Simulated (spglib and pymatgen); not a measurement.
ScAg₄ in I4/m

Space group I4/m (No. 87); a = 6.601 Å, b = 6.601 Å, c = 4.083 Å, α = 90.00°, β = 90.00°, γ = 90.00°

| atom | site | symmetry | x | y | z |
|---|---|---|---|---|---|
| Sc | 2a | 4/m.. | 0.0000 | 0.0000 | 0.0000 |
| Ag | 8h | m.. | 0.1996 | 0.4004 | 0.0000 |

In the conventional cell, repeated periodically, the Ag atom at (0.1996, 0.4004, 0.0000) of the first cell is replaced by Y; no atom relaxes.

Question: What space group results, and how do the sites split?

Answer: Monoclinic, point group m (order 2, from 8), Pearson symbol mP10. Sites in one of the equivalent settings:

Space group Pm (No. 6); a = c = 6.601 Å, b = 4.083 Å, α = β = γ = 90.00°

```tsv
atom	site	symmetry	x	y	z
Sc	1a	m	0.0000	0.0000	0.0000
Ag	1b	m	0.0996	0.5000	0.6996
Ag	1b	m	0.9004	0.5000	0.3004
Ag	1a	m	0.8004	0.0000	0.5996
Y	1a	m	0.1996	0.0000	0.4004
Sc	1b	m	0.5000	0.5000	0.5000
Ag	1a	m	0.5996	0.0000	0.1996
Ag	1a	m	0.4004	0.0000	0.8004
Ag	1b	m	0.3004	0.5000	0.0996
Ag	1b	m	0.6996	0.5000	0.9004
```

The structure is the DFT-relaxed one (GGA, GGA+U or r2SCAN) of Materials Project entry mp-30354. By spglib and pymatgen, symprec 0.01 Å.
